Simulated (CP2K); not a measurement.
CP2K 2026.2, DFT, PBE, Gaussian and plane waves, DZVP-MOLOPT bases, GTH-PBE potentials: PbBrF (from the phase in space group 129, mp-23008) (F2Br2Pb2), 6 atoms. Basis and mesh were picked for this test and aren't claimed converged.

```json
{
 "cell": "4.19, 4.19, 7.66 Å; 90, 90, 90°",
 "task": "scf",
 "basis": "F=DZVP-MOLOPT-SR-GTH-q7 Br=DZVP-MOLOPT-SR-GTH-q7 Pb=DZVP-MOLOPT-SR-GTH-q4",
 "GLOBAL/RUN_TYPE": "ENERGY_FORCE",
 "GLOBAL/PRINT_LEVEL": "LOW",
 "QS/METHOD": "GPW",
 "QS/EPS_DEFAULT": "1e-12",
 "MGRID/CUTOFF": "500 Ry",
 "MGRID/REL_CUTOFF": "50 Ry",
 "SCF/SCF_GUESS": "ATOMIC",
 "SCF/EPS_SCF": "1e-06",
 "SCF/MAX_SCF": "150",
 "SCF/DIAGONALIZATION/ALGORITHM": "STANDARD",
 "SCF/ADDED_MOS": "6",
 "SCF/SMEAR/METHOD": "FERMI_DIRAC",
 "SCF/SMEAR/ELECTRONIC_TEMPERATURE": "[K] 300",
 "KPOINTS/SCHEME": "MONKHORST-PACK 4 4 4",
 "KPOINTS/GAMMA_CENTERED": "T",
 "GLOBAL/PREFERRED_DIAG_LIBRARY": "ELPA (default)",
 "MGRID/NGRIDS": "4 (default)",
 "basis_functions": "78"
}
```

Settings of this run: SCF/MIXING/METHOD = KERKER_MIXING, SCF/MIXING/ALPHA = 0.4, SCF/MIXING/NBUFFER = 8, SCF/MIXING/BETA = 0.5, SCF/MIXING/NMIXING = 2, SCF/MIXING/NSKIP = 0; 2 ranks.

```tsv
step	method	convergence	change of energy (Ha)
1	NoMix/Diag.	0.53955026	-8.25E+01
2	Kerker/Diag.	0.10765648	2.86E+00
3	Kerker/Diag.	0.04120088	-3.58E+00
4	Kerker/Diag.	0.01011196	3.93E-01
5	Kerker/Diag.	0.00511394	-2.40E-02
6	Kerker/Diag.	0.00304671	8.31E-02
7	Kerker/Diag.	0.00185141	3.85E-02
8	Kerker/Diag.	0.00116591	3.01E-02
9	Kerker/Diag.	0.00073790	1.80E-02
10	Kerker/Diag.	0.00046968	1.16E-02
11	Kerker/Diag.	0.00029906	7.14E-03
12	Kerker/Diag.	0.00019050	4.47E-03
13	Kerker/Diag.	0.00012132	2.78E-03
14	Kerker/Diag.	0.00007726	1.73E-03
15	Kerker/Diag.	0.00004920	1.08E-03
16	Kerker/Diag.	0.00003133	6.75E-04
17	Kerker/Diag.	0.00001996	4.22E-04
18	Kerker/Diag.	0.00001272	2.64E-04
19	Kerker/Diag.	0.00000811	1.65E-04
20	Kerker/Diag.	0.00000517	1.04E-04
21	Kerker/Diag.	0.00000330	6.50E-05
22	Kerker/Diag.	0.00000211	4.08E-05
23	Kerker/Diag.	0.00000135	2.56E-05
24	Kerker/Diag.	0.00000086	1.61E-05
```

It converged after 24 SCF steps.

The cycle is slow. Which setting should be changed?

This is not unique; one that fits is SCF/MIXING/METHOD = BROYDEN_MIXING (13 SCF steps), all else kept. With more settings changed, the fewest of all runs of this system: SCF/MIXING/METHOD = BROYDEN_MIXING, SCF/MIXING/ALPHA = 0.8 (10). The first change moves the result by: energy under 0.001 meV/atom, forces (largest component) 0.0026 meV/Å. Counts are of single runs.
